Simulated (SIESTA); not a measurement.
A self-consistent single point of a (111) slab of Ir (cut from a parent of space group no. 225; 9 atoms in the cell) with SIESTA.

Method: GGA PBE, numerical atomic orbitals DZP, PseudoDojo PBE standard norm-conserving potentials (rewritten from UPF to PSML) (SIESTA 5.4.2).

The change in words: 9 atoms deep slab. Reference geometry:
```yaml
crystal:
  lattice:
    - [2.70171, 0.00000, 0.00000]
    - [1.35086, 2.33975, 0.00000]
    - [0.00000, 0.00000, 18.41181]
  atoms:
    - { symbol: Ir, position: [0.33333, 0.33333, 0.38019] }
    - { symbol: Ir, position: [0.66667, 0.66667, 0.50000] }
    - { symbol: Ir, position: [0.00000, 0.00000, 0.61981] }
```

Reference input (self-consistent single point, DFT, GGA PBE, numerical atomic orbitals DZP, PseudoDojo PBE standard norm-conserving potentials (rewritten from UPF to PSML)): XC.functional = GGA; XC.authors = PBE; potentials = PseudoDojo PBE standard; PAO.BasisSize = DZP; PAO.EnergyShift = 0.01 Ry; MeshCutoff = 400 Ry; kgrid.MonkhorstPack = 6 6 1; OccupationFunction = MP; OccupationMPOrder = 0; ElectronicTemperature = 100 meV; MaxSCFIterations = 150; SCF.Mixer.Method = Pulay. This run's input differs from it in these lines:

```diff
@@ -4,3 +4,3 @@
 
-NumberOfAtoms                3
+NumberOfAtoms                9
 NumberOfSpecies              1
@@ -13,3 +13,3 @@
      1.350857000    2.339753000    0.000000000
-     0.000000000    0.000000000   18.411806000
+     0.000000000    0.000000000   31.647496000
 %endblock LatticeVectors
@@ -17,5 +17,11 @@
 %block AtomicCoordinatesAndAtomicSpecies
-     1.350855649    0.779916887    7.000002935  1
-     2.701715351    1.559836113    9.205903000  1
-     0.000000000    0.000000000   11.411803065  1
+     1.350855649    0.779916887    7.000014698  1
+     2.701715351    1.559836113    9.205876816  1
+     0.000000000    0.000000000   11.411770583  1
+     1.350855649    0.779916887   13.617790939  1
+     2.701715351    1.559836113   15.823684705  1
+     0.000000000    0.000000000   18.029705061  1
+     1.350855649    0.779916887   20.235598827  1
+     2.701715351    1.559836113   22.441492594  1
+     0.000000000    0.000000000   24.647481302  1
 %endblock AtomicCoordinatesAndAtomicSpecies
```

Output, abridged:

```
        iscf     Eharris(eV)        E_KS(eV)     FreeEng(eV)     dDmax    Ef(eV) dHmax(eV)
   scf:    1   -28213.672045   -28131.377930   -28131.434486  1.877759  0.419907 68.094469
   scf:    2     3686.296905   -17928.827296   -17928.848856 15.609325 -4.090515996.969646
   scf:    3   -22833.375533   -27674.286411   -27674.329568 16.205929 -1.713773243.371868
   scf:    4   -27979.584927   -28086.065720   -28086.102247  0.748408 -1.500377 72.855174
   scf:    5   -27906.388402   -28109.250014   -28109.310348  0.534792 -1.948466 83.678673
   [... 141 lines left out ...]
   scf:  147   -28188.886405   -28188.888506   -28188.957309  0.003808 -2.503570  0.314742
   scf:  148   -28188.880851   -28188.886168   -28188.954998  0.002678 -2.503629  0.535967
   scf:  149   -28188.890003   -28188.889408   -28188.958054  0.002108 -2.503662  0.200580
   scf:  150   -28188.882524   -28188.887829   -28188.956406  0.003238 -2.502760  0.350085
SCF_NOT_CONV: SCF did not converge in maximum number of steps (required).
SCF_NOT_CONV: SCF did not converge in maximum number of steps (required).
Geom step, scf iteration, dDmax, dHmax:    0   150      0.003238     0.025731
Geom step, scf iteration, dDmax, dHmax:    0   150      0.003238     0.025731

ABNORMAL_TERMINATION
ABNORMAL_TERMINATION
Stopping Program from Node:    0
Stopping Program from Node:    0
```

The run ended unconverged after 150 iterations. 

The starting cell has typed, rounded lattice constants, without a prior relaxation at this level. The slab is cut from that crystal, and its faces are unrelaxed. Its lattice was rescaled by up to half a per cent. Values carry the incompleteness of an atom-centred basis.

Cost on one core of a shared machine: roughly 8 min.
